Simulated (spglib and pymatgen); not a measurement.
```
CELL_PARAMETERS angstrom
      0.00000     5.17058     5.17058
      5.17058     0.00000     5.17058
      5.17058     5.17058     0.00000
ATOMIC_POSITIONS crystal
  K  0.75000 0.75000 0.75000
  K  0.25000 0.25000 0.25000
  Li 0.50000 0.50000 0.50000
  Er 0.00000 0.00000 0.00000
  Cl 0.74828 0.25172 0.25172
  Cl 0.25172 0.74828 0.74828
  Cl 0.25172 0.74828 0.25172
  Cl 0.74828 0.25172 0.74828
  Cl 0.25172 0.25172 0.74828
  Cl 0.74828 0.74828 0.25172
```

Task: Give the reciprocal lattice vectors (with 2π) and the volume of the Brillouin zone.

Result: rows in 1/Å:
```
-0.6076   0.6076   0.6076
 0.6076  -0.6076   0.6076
 0.6076   0.6076  -0.6076
```

Zone volume 0.8972 Å⁻³.

Task: Reduce the Γ-centred 8×8×8 Monkhorst–Pack mesh by symmetry and time reversal: how many points are left?

Result: 29 of 512.

Task: Give a standard band path and its points in this reciprocal basis.

Result: One answer among several that fit: the path of Hinuma et al. (seekpath, lattice type cF2): Γ–X, X–U, K–Γ, Γ–L, L–W, W–X.

```json
[
 {"point": "Γ", "k1": "0.0000", "k2": "0.0000", "k3": "0.0000"},
 {"point": "X", "k1": "0.5000", "k2": "0.0000", "k3": "0.5000"},
 {"point": "U", "k1": "0.6250", "k2": "0.2500", "k3": "0.6250"},
 {"point": "K", "k1": "0.3750", "k2": "0.3750", "k3": "0.7500"},
 {"point": "L", "k1": "0.5000", "k2": "0.5000", "k3": "0.5000"},
 {"point": "W", "k1": "0.5000", "k2": "0.2500", "k3": "0.7500"}
]
```

Structure: Materials Project mp-1111256, relaxed with DFT. Analysis: spglib and pymatgen, 0.01 Å.
